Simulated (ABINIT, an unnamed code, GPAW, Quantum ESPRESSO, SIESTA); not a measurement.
## Code comparison for NaLi3 (P1, 8 atoms in the cell)

Self-consistent single point.

```yaml
crystal:
  lattice:
    - [6.54517, 0.00000, 0.00000]
    - [-3.27258, 5.66828, 0.00000]
    - [0.00000, 0.00000, 5.39397]
  atoms:
    - { symbol: Na, position: [0.33578, 0.67595, 0.74245] }
    - { symbol: Na, position: [0.67704, 0.33411, 0.24923] }
    - { symbol: Li, position: [0.15619, 0.32301, 0.24437] }
    - { symbol: Li, position: [0.84529, 0.67975, 0.76106] }
    - { symbol: Li, position: [0.83550, 0.15537, 0.74806] }
    - { symbol: Li, position: [0.15720, 0.83767, 0.24925] }
    - { symbol: Li, position: [0.68211, 0.84029, 0.24554] }
    - { symbol: Li, position: [0.31090, 0.15386, 0.76003] }
```

All programs got the same cell, k-point mesh and kind of occupations (in the unnamed code's words: kpoints.mp_grid.grid = 4 4 5; scf.occupations.method = fermi_dirac; scf.occupations.width = 0.1 eV); potentials, basis and cutoffs are each program's usual ones.

| code | model | pressure (GPa) | largest force (eV/Å) | k-points | cutoff |
|---|---|---|---|---|---|
| SIESTA | GGA PBEsol, numerical atomic orbitals DZP, PseudoDojo PBEsol standard norm-conserving potentials (rewritten from UPF to PSML) | -0.23 | 0.133 | 44 | grid 300 Ry |
| unnamed code | PBEsol, PAW files made with PBE | -0.29 | 0.134 | 42 | 420 eV |
| GPAW | PBEsol, GPAW PAW datasets PBEsol (made by gpaw-setup) | -0.27 | 0.134 | 42 | 850 eV |
| ABINIT | PBEsol, norm-conserving pseudopotentials (PseudoDojo nc-sr-04 PBEsol standard) | -0.29 | 0.128 | 42 | 1197 eV |
| Quantum ESPRESSO | PBEsol, GBRV 1.5 ultrasoft (PBESOL) pseudopotentials | -0.29 | 0.134 | 42 | 40 Ry |

Size of the force on each atom (eV/Å): Sizes of forces hide their directions.

```tsv
code	Na1	Na2	Li3	Li4	Li5	Li6	Li7	Li8
SIESTA	0.108	0.133	0.090	0.097	0.054	0.073	0.027	0.099
unnamed code	0.098	0.134	0.084	0.088	0.053	0.071	0.027	0.089
GPAW	0.098	0.134	0.084	0.088	0.053	0.071	0.027	0.089
ABINIT	0.096	0.128	0.083	0.088	0.052	0.071	0.026	0.089
Quantum ESPRESSO	0.098	0.134	0.084	0.088	0.053	0.071	0.027	0.089
```

The spread over the programs that give each value: pressure within 0.06 GPa; largest force within 0.006 eV/Å.

The starting cell comes from a database of computed structures (which also holds hypothetical and non-ambient phases and stackings), without a prior relaxation at this level. Its atoms were displaced at random from the sites of space group no. 194.

Why do the programs differ, and what cannot be compared?

Differences of this kind can come from the potentials, where these differ, and from what each basis and cutoff leave unconverged. The valence holds different numbers of electrons (SIESTA 36, the unnamed code 36, GPAW 20, ABINIT 36, Quantum ESPRESSO 36). The zero of total energies and Fermi levels follows the potentials and each program's conventions, so they are not compared here. SIESTA uses small atom-centred bases, whose incompleteness enters pressures, forces and empty levels differently from a plane-wave cutoff. The unnamed code's pressure is given at a fixed set of plane waves, as the other plane-wave codes print theirs. The programs reduce the same mesh by symmetry to different extents, which changes the work and not the result.

Left out of this page: CP2K (unsound by tests on forces, stress, charge or solver warnings); FLEUR (stopped by limits of time or memory).

Keys are those of the unnamed code.
